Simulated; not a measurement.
Species: CH₂BBr₂ (charge 0, doublet). It need not be the lowest isomer of its formula. SMILES: [CH2]B(Br)Br
Geometry from a B3LYP-D3(BJ)/def2-TZVP optimisation:
```xyz
6

B     -0.6592     0.0537    -0.0284
C     -2.1597     0.1758    -0.0930
Br     0.4489     1.6274    -0.0820
Br     0.1716    -1.6779     0.1087
H     -2.6566     1.1356    -0.1704
H     -2.8098    -0.6906    -0.0651
```
Charge 0, spin multiplicity 2.

Quantity: atomisation energy (electronic, to ground-state atoms), in eV. Correlated levels leave the core frozen unless marked. Open shells are spin-unrestricted. Spin-orbit coupling is left out. Frozen are the shells of the preceding noble gas and the d and f shells that filled before the atom's block. No relativistic terms. The coupled-cluster limit lacks core correlation, which all-electron functionals hold. CBS(X,Y): correlation extrapolated as X^-3; Hartree-Fock from the larger set. [CCSD(T)-MP2]/basis is that difference in the basis named.

```json
[
 {"level": "revPBE-D3(BJ)/def2-TZVPD", "program": "unnamed code + dftd3", "atomisation energy (eV)": "21.34"},
 {"level": "PBE0-D3(BJ)/def2-TZVPD", "program": "unnamed code + dftd3", "atomisation energy (eV)": "?"},
 {"level": "BHLYP-D4/def2-TZVPD", "program": "unnamed code + dftd4", "atomisation energy (eV)": "?"},
 {"level": "PBE-QIDH/def2-TZVPD", "program": "unnamed code", "atomisation energy (eV)": "21.34"},
 {"level": "SCS-MP2/aug-cc-pVDZ", "program": "unnamed code", "atomisation energy (eV)": "19.86"},
 {"level": "CCSD/aug-cc-pVTZ", "program": "unnamed code", "atomisation energy (eV)": "?"},
 {"level": "CCSD/cc-pVTZ", "program": "unnamed code", "atomisation energy (eV)": "20.07"},
 {"level": "RI-MP2/CBS(aug-cc-pVTZ,aug-cc-pVQZ)+[CCSD(T)-MP2]/aug-cc-pVTZ", "program": "unnamed code", "atomisation energy (eV)": "?"}
]
```

Complete the blanks.


- PBE0-D3(BJ)/def2-TZVPD, atomisation energy (eV): 21.65
- BHLYP-D4/def2-TZVPD, atomisation energy (eV): 20.69
- CCSD/aug-cc-pVTZ, atomisation energy (eV): 20.18
- RI-MP2/CBS(aug-cc-pVTZ,aug-cc-pVQZ)+[CCSD(T)-MP2]/aug-cc-pVTZ, atomisation energy (eV): 21.03
